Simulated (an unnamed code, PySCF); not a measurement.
H2Al (SMILES [AlH2]), doublet, at a GFN2-xTB geometry (such geometries of metal compounds can be far from the true shape) (the spin is typed, not shown lowest). Base run: CASSCF(3,4)/cc-pVDZ in PySCF.

The PySCF input:
```python
from pyscf import gto, scf, mcscf
import numpy

mol = gto.M(
    atom='''
Al    0.086787    0.020970    0.068751
H    -0.292508   -1.441930   -0.391497
H    -0.835718    1.169315   -0.502268
''',
    basis='cc-pvdz',
    charge=0,
    spin=1,
    verbose=4,
)

mf = scf.ROHF(mol)
mf.kernel()
mc = mcscf.CASSCF(mf, 4, 3)
mc.fix_spin_(ss=0.75)
mc.kernel()
occ = numpy.linalg.eigvalsh(mc.fcisolver.make_rdm1(mc.ci, mc.ncas, mc.nelecas))[::-1]
ss = mc.fcisolver.spin_square(mc.ci, mc.ncas, mc.nelecas)[0]
print('natural occupations', occ.round(4), ' <S^2>', round(ss, 4))
```

Programs used: unnamed code, PySCF; a row that names a program was run with it.

The base run was repeated with changes; each row names its change, and settings that it needs were set with it.

```
change                                                ΔE vs base (kcal/mol)                      natural occupations  <S^2> of the state        outcome
----------------------------------------------------  ---------------------  ---------------------------------------  ------------------  -------------
base                                                                  0.000                      1.97 1.00 0.02 0.01                0.75      converged
code = unnamed; correction = SC-NEVPT2, all electrons                 -27.50                                        -                   -      converged
orbitals = fixed (CASCI); correction = SC-NEVPT2                     -25.77                      2.00 1.00 0.00 0.00                0.75      converged
correction = SC-NEVPT2                                               -27.50                      1.97 1.00 0.02 0.01                0.75      converged
solver = newton                                                        9.24                      1.99 1.00 0.00 0.00                0.75      converged
active space = 7 electrons, 8 orbitals                               -12.69  2.00 1.98 1.97 1.00 0.02 0.02 0.01 0.01                0.75      converged
conv_tol = 1e-5                                                       0.001                      1.97 1.00 0.02 0.01                0.75      converged
fix_spin_ = off                                                       0.000                      1.97 1.00 0.02 0.01                0.75      converged
active space = 9 electrons, 7 orbitals                                    -                                        -                   -  not converged
state_average = 2 states                                              11.06                                        -                   -      converged
orbitals = fixed (CASCI)                                              11.83                      2.00 1.00 0.00 0.00                0.75      converged
```

Active orbitals are taken around the Fermi level unless the row says otherwise; CASSCF can end in different local minima, and two programs can end on different orbitals. State-averaged rows give the lowest state.

Open shells are given as the SCF converged; they aren't shown to be the lowest states, and a large step between rows can be another state.
